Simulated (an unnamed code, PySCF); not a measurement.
Bond stretch in CH (cation, charge +1), singlet. Each curve is given relative to its own lowest point near equilibrium.

```tsv
R / Å	A	B	C	D
0.85	190.9	181.6	197.9	191.5
0.92	91.5	83.9	96.7	92.1
0.97	47.6	41.4	51.5	48.1
1.03	16.3	12.2	18.8	16.7
1.07	5.3	2.9	6.9	5.6
1.10	1.2	0.0	2.0	1.3
1.14	0.0	0.8	0.0	0.0
1.18	2.9	5.8	2.1	2.8
1.20	5.7	9.7	4.4	5.4
1.28	23.0	31.9	20.2	22.4
1.35	44.0	57.8	39.9	43.1
1.43	71.9	91.8	66.3	70.5
1.55	116.9	147.1	109.0	114.6
1.70	172.4	217.1	161.6	168.8
1.89	235.7	300.8	220.5	229.9
2.06	283.2	367.9	263.6	275.1
2.32	—	454.7	311.4	326.7
2.51	—	506.7	334.5	352.7
2.82	—	573.4	356.8	379.0
3.06	—	612.2	—	390.0
3.44	—	656.4	—	398.2
4.00	—	695.3	—	401.9
4.52	—	714.6	—	402.8
```

Energies in kJ/mol.

**Question.** Match the curves with the methods CASSCF(4,5)/cc-pVTZ (unnamed code); full CI/cc-pVTZ, frozen core (unnamed code); CCSD on RHF/cc-pVTZ, frozen core (unnamed code); RHF/cc-pVTZ (PySCF 2.14.0).

**Answer.** A is RCCSD; B is RHF; C is CASSCF(4,5); D is FCI.

A dash means that the run gave no value there, or that the column was ended at a point which the program doubted or which failed a test of continuity chosen for this set; such a test can also cut sound points.

The restricted form behind RHF keeps the bonding electrons paired and can't separate into open-shell fragments. The T1 diagnostic of CCSD on the restricted reference of RCCSD exceeds 0.045 at 2.32 to 4.52 Å.
